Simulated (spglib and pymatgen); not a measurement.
**InBiS3 structure problem**

Input:

```xyz
10
Lattice="6.5937 0.0000 0.0000 0.0000 3.9041 0.0000 -0.2415 0.0000 9.9045" Properties=species:S:1:pos:R:3 pbc="T T T"
In     1.3723     2.9281     9.8626
In     4.9798     0.9760     0.0419
Bi     3.8859     2.9281     3.4483
Bi     2.4662     0.9760     6.4563
S      4.8167     0.9760     5.0487
S      1.5354     2.9281     4.8558
S      3.5791     2.9281     8.4445
S      2.7730     0.9760     1.4600
S      6.0331     2.9281     1.4279
S      0.3191     0.9760     8.4766
```

Q: Reduce this cell to its standard setting and name the space group.

A: Monoclinic, point group 2/m, Pearson symbol mP10; the primitive cell holds 10 atoms. Sites, in one of the equivalent choices of origin:

Space group P2₁/m (No. 11); a = 6.5937 Å, b = 3.9041 Å, c = 9.9075 Å, α = γ = 90.00°, β = 91.40°

```tsv
atom	site	symmetry	x	y	z
In	2e	m	0.7554	0.2500	0.0042
Bi	2e	m	0.3979	0.2500	0.6519
S	2e	m	0.2508	0.7500	0.4903
S	2e	m	0.4260	0.2500	0.1474
S	2e	m	0.0797	0.2500	0.8558
```

Structure: Materials Project mp-1078776, relaxed with DFT. By spglib and pymatgen, symprec 0.01 Å.
